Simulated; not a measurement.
Job for the program: R-B3LYP-D3(BJ)/def2-TZVP on C2H6O2Si (SMILES O=C(O)C[SiH3]).

Input for the program:
```yaml
crystal:
  periodic: [false, false, false]
  atoms:
    - {symbol: O, position_ang: [-1.62906813, -0.27701331, 1.41937917]}
    - {symbol: C, position_ang: [-1.19404809, -0.21009094, 0.29855638]}
    - {symbol: O, position_ang: [-1.80770100, 0.51369529, -0.65855339]}
    - {symbol: C, position_ang: [0.06105216, -0.82563285, -0.18909339]}
    - {symbol: Si, position_ang: [1.47694429, 0.44751895, 0.03702055]}
    - {symbol: H, position_ang: [-2.60481551, 0.93139719, -0.29754991]}
    - {symbol: H, position_ang: [0.27398008, -1.72128369, 0.38936308]}
    - {symbol: H, position_ang: [-0.03800726, -1.07957028, -1.24161092]}
    - {symbol: H, position_ang: [2.70217205, -0.21590989, -0.41211303]}
    - {symbol: H, position_ang: [1.18764244, 1.61722385, -0.79178601]}
    - {symbol: H, position_ang: [1.57184898, 0.81966568, 1.44638747]}
basis:
  gaussian:
    orbitals: def2-TZVP
hamiltonian:
  xc: b3lyp
  dispersion: d3bj
relax: {f_tol: 0.003, max_steps: 120}
scf: {lower_state_search: off}
```

Program output:

```
WARN dft: RAYON_NUM_THREADS=4 ignored (pool sized by the plan → 4); use --threads N
Functional definition: B3LYP
these checks for a lower state are left out or cut short: stability, starts, cluster_reference, orbital_swaps, neighbouring_geometries, increment
integrals: 0.11 GiB planned
1187 factors; their error is unknown
mean field: 1.01 GiB planned
mean field evaluation 1: about -14138.5715 eV, gradient 7.0e1 eV
mean field evaluation 2: about -14129.7345 eV, gradient 9.7e1 eV
mean field evaluation 4: about -14147.3675 eV, gradient 7.4e0 eV
mean field evaluation 8: about -14147.4894 eV, gradient 4.4e-1 eV
mean field evaluation 16: about -14147.4896 eV, gradient 1.4e-4 eV
mean field -14147.48964804 eV, -519.9106550527 hartree, gradient 8.2e-6 eV, S^2 0.000000; 0 other end points of the search recorded, 0 dependent functions left out
the calculation of the forces begins
reference -14147.48992047 eV, -519.9106650642 hartree; 24, 24 occupied and 173, 173 virtual orbitals, 1187 factors
relax step   1: F+E_penalty+E_count = -14147.88316409 eV  Δ(F+E_penalty+E_count) = +0.000e0 eV  max|allowed force component| = 6.417e-1 eV/Å  Δτ_max = 0.0000 Å  (17 SCF iters, accepted)
these checks for a lower state are left out or cut short: stability, starts, cluster_reference, orbital_swaps, neighbouring_geometries, increment
integrals: 0.11 GiB planned
1187 factors; their error is unknown
mean field: 1.01 GiB planned
mean field -14147.52432220 eV, -519.9119293044 hartree, gradient 1.6e-6 eV, S^2 0.000000; 0 other end points of the search recorded, 0 dependent functions left out
the calculation of the forces begins
reference -14147.52459566 eV, -519.9119393539 hartree; 24, 24 occupied and 173, 173 virtual orbitals, 1187 factors
relax step   2: F+E_penalty+E_count = -14147.91399791 eV  Δ(F+E_penalty+E_count) = -3.083e-2 eV  max|allowed force component| = 3.437e-1 eV/Å  Δτ_max = 0.0536 Å  (22 SCF iters, accepted)
these checks for a lower state are left out or cut short: stability, starts, cluster_reference, orbital_swaps, neighbouring_geometries, increment
integrals: 0.11 GiB planned
1187 factors; their error is unknown
mean field: 1.01 GiB planned
mean field evaluation 32: about -14147.5305 eV, gradient 1.4e-6 eV
mean field -14147.53053931 eV, -519.9121577791 hartree, gradient 1.5e-6 eV, S^2 0.000000; 0 other end points of the search recorded, 0 dependent functions left out
the calculation of the forces begins
reference -14147.53081277 eV, -519.9121678286 hartree; 24, 24 occupied and 173, 173 virtual orbitals, 1187 factors
relax step   3: F+E_penalty+E_count = -14147.91932564 eV  Δ(F+E_penalty+E_count) = -5.328e-3 eV  max|allowed force component| = 2.132e-1 eV/Å  Δτ_max = 0.0328 Å  (22 SCF iters, accepted)
these checks for a lower state are left out or cut short: stability, starts, cluster_reference, orbital_swaps, neighbouring_geometries, increment
integrals: 0.11 GiB planned
1187 factors; their error is unknown
mean field: 1.01 GiB planned
mean field -14147.53332299 eV, -519.9122600772 hartree, gradient 1.5e-6 eV, S^2 0.000000; 0 other end points of the search recorded, 0 dependent functions left out
the calculation of the forces begins
reference -14147.53359639 eV, -519.9122701247 hartree; 24, 24 occupied and 173, 173 virtual orbitals, 1187 factors
relax step   4: F+E_penalty+E_count = -14147.92196010 eV  Δ(F+E_penalty+E_count) = -2.634e-3 eV  max|allowed force component| = 5.176e-2 eV/Å  Δτ_max = 0.0177 Å  (23 SCF iters, accepted)
these checks for a lower state are left out or cut short: stability, starts, cluster_reference, orbital_swaps, neighbouring_geometries, increment
integrals: 0.11 GiB planned
1187 factors; their error is unknown
mean field: 1.01 GiB planned
mean field -14147.53390704 eV, -519.9122815408 hartree, gradient 1.5e-6 eV, S^2 0.000000; 0 other end points of the search recorded, 0 dependent functions left out
the calculation of the forces begins
reference -14147.53418036 eV, -519.9122915851 hartree; 24, 24 occupied and 173, 173 virtual orbitals, 1187 factors
relax step   5: F+E_penalty+E_count = -14147.92241748 eV  Δ(F+E_penalty+E_count) = -4.574e-4 eV  max|allowed force component| = 2.314e-2 eV/Å  Δτ_max = 0.0073 Å  (24 SCF iters, accepted)
these checks for a lower state are left out or cut short: stability, starts, cluster_reference, orbital_swaps, neighbouring_geometries, increment
integrals: 0.11 GiB planned
1187 factors; their error is unknown
mean field: 1.01 GiB planned
mean field -14147.53430487 eV, -519.9122961609 hartree, gradient 1.5e-6 eV, S^2 0.000000; 0 other end points of the search recorded, 0 dependent functions left out
the calculation of the forces begins
reference -14147.53457816 eV, -519.9123062041 hartree; 24, 24 occupied and 173, 173 virtual orbitals, 1187 factors
relax step   6: F+E_penalty+E_count = -14147.92256833 eV  Δ(F+E_penalty+E_count) = -1.508e-4 eV  max|allowed force component| = 2.281e-2 eV/Å  Δτ_max = 0.0089 Å  (23 SCF iters, accepted)
these checks for a lower state are left out or cut short: stability, starts, cluster_reference, orbital_swaps, neighbouring_geometries, increment
integrals: 0.11 GiB planned
1187 factors; their error is unknown
mean field: 1.01 GiB planned
mean field -14147.53439111 eV, -519.9122993301 hartree, gradient 1.5e-6 eV, S^2 0.000000; 0 other end points of the search recorded, 0 dependent functions left out
the calculation of the forces begins
reference -14147.53466439 eV, -519.9123093730 hartree; 24, 24 occupied and 173, 173 virtual orbitals, 1187 factors
relax step   7: F+E_penalty+E_count = -14147.92258331 eV  Δ(F+E_penalty+E_count) = -1.498e-5 eV  max|allowed force component| = 9.866e-3 eV/Å  Δτ_max = 0.0025 Å  (24 SCF iters, accepted)
these checks for a lower state are left out or cut short: stability, starts, cluster_reference, orbital_swaps, neighbouring_geometries, increment
integrals: 0.11 GiB planned
1187 factors; their error is unknown
mean field: 1.01 GiB planned
mean field evaluation 64: about -14147.5342 eV, gradient 4.3e-1 eV
mean field -14147.53441917 eV, -519.9123003611 hartree, gradient 1.5e-6 eV, S^2 0.000000; 0 other end points of the search recorded, 0 dependent functions left out
the calculation of the forces begins
reference -14147.53469244 eV, -519.9123104037 hartree; 24, 24 occupied and 173, 173 virtual orbitals, 1187 factors
relax step   8: F+E_penalty+E_count = -14147.92258746 eV  Δ(F+E_penalty+E_count) = -4.146e-6 eV  max|allowed force component| = 7.760e-4 eV/Å  Δτ_max = 0.0014 Å  (24 SCF iters, accepted)
Total energy: -14147.92286073 eV, -519.9265753252 hartree
Atom 0 at    -1.685451    -0.300885     1.411362 Å, force     0.000695     0.000776     0.000321 eV/Å
Atom 1 at    -1.238834    -0.202874     0.297446 Å, force    -0.000656    -0.000467     0.000422 eV/Å
Atom 2 at    -1.867680     0.503242    -0.676305 Å, force    -0.000406    -0.000128    -0.000471 eV/Å
Atom 3 at     0.053576    -0.780365    -0.179677 Å, force     0.000279    -0.000166    -0.000315 eV/Å
Atom 4 at     1.502526     0.430043     0.026468 Å, force     0.000116    -0.000653    -0.000309 eV/Å
Atom 5 at    -2.673117     0.870171    -0.279457 Å, force     0.000094    -0.000070    -0.000150 eV/Å
Atom 6 at     0.272588    -1.670247     0.409602 Å, force    -0.000163    -0.000101    -0.000016 eV/Å
Atom 7 at    -0.012594    -1.047549    -1.234916 Å, force     0.000386     0.000508     0.000089 eV/Å
Atom 8 at     2.736320    -0.251662    -0.426208 Å, force     0.000420    -0.000464    -0.000213 eV/Å
Atom 9 at     1.274802     1.637612    -0.796483 Å, force    -0.000422     0.000635     0.000263 eV/Å
Atom 10 at     1.637864     0.812515     1.448169 Å, force    -0.000342     0.000131     0.000380 eV/Å
Dipole moment:     0.114262     0.007637    -0.333317 e Å
Checks for a lower state left out: stability, starts, cluster_reference, orbital_swaps, neighbouring_geometries, increment
```

The run converged.

Cost: roughly 50 core-seconds.
